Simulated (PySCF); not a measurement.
Gas-phase reaction: Cl2 + 2 H2 + 2 CCl → 2 CH2Cl2

Method: PySCF energies (xtb for GFN2) plus ideal-gas RRHO corrections (1 bar). The comparison is the NASA 1993 polynomial table, which mixes measured and estimated data. After a fit of one offset per element over all species, the range-separated, M06-2X, PBE0/def2-QZVP and CCSD(T)/def2-TZVPP enthalpies, where run, lie to one side of the table for CCl (-67 kJ/mol): a fault of the table's entry, another state or a shared error of the levels is possible; this was not checked at source. † marks an energy on the PBE0/def2-TZVP geometry and frequencies; other levels use their own. MP2 and CCSD(T) freeze the core. 6-31G* has spherical d functions here. Open shells (unrestricted): CCl (multiplicity 2); the rest are closed-shell singlets. GFN2 has no spin-polarisation term. Spin-orbit splitting is ignored; it lowers the true energy and changes the entropy of CCl. B3LYP is the form with VWN-RPA correlation. For this reaction the table lies outside the span of B3LYP, CCSD(T), M06-2X, MP2, PBE0, r2SCAN, ωB97M-V, ωB97X-V in their largest bases here; which side is off was not settled. MP2 isn't extrapolated to the basis-set limit. CCSD(T) isn't extrapolated to the basis-set limit. The table's entry may be an old estimate for CCl (not checked at source).

```csv
level,"ΔH°(298 K), kJ"
table,-1195.0
B3LYP/6-31G*,-1063.7
CCSD(T)/def2-SVP†,-1055.6
GFN2-xTB,?
HF/def2-TZVP†,-907.0
MP2/def2-TZVPP†,-1120.8
PBE/def2-SVP,?
PBE/def2-TZVP†,-1047.5
PBE0/def2-TZVP,-1081.6
r2SCAN/def2-TZVP†,?
ωB97M-V/def2-TZVP†,?
```

**Question.** What belongs in the gaps?

**Answer.** 
- GFN2-xTB, ΔH°(298 K), kJ: -1127.3
- PBE/def2-SVP, ΔH°(298 K), kJ: -1095.8
- r2SCAN/def2-TZVP†, ΔH°(298 K), kJ: -1050.6
- ωB97M-V/def2-TZVP†, ΔH°(298 K), kJ: -1061.4
